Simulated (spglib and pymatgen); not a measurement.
La(NiAs)2 in P4/nmm

Space group P4/nmm, origin choice 1 (No. 129); a = b = 4.2485 Å, c = 9.4225 Å, α = β = γ = 90.00°

```tsv
atom	site	symmetry	x	y	z
La	2c	4mm	0.5000	0.0000	0.2527
Ni	2c	4mm	0.0000	0.5000	0.1146
Ni	2b	-4m2	0.5000	0.5000	0.5000
As	2c	4mm	0.0000	0.5000	0.3721
As	2a	-4m2	0.0000	0.0000	0.0000
```

Problem. Describe the stacking of atomic layers parallel to (110) and the surface mesh of an ideal cut.

Solution. Surface mesh 6.008 Å × 9.422 Å, angle 90.0°, area 56.61 Å². The stacking repeats (up to a lateral shift) every 3.004 Å. Layers (atoms within 0.1 Å grouped), per mesh:

| layer | height (Å) | atoms | gap to next (Å) |
|---|---|---|---|
| 1 | 0.00 | As2 La2 Ni2 | 1.50 |
| 2 | 1.50 | As2 Ni2 | 1.50 |

Structure: Materials Project mp-20044, relaxed with DFT. Analysis: spglib and pymatgen, 0.01 Å.
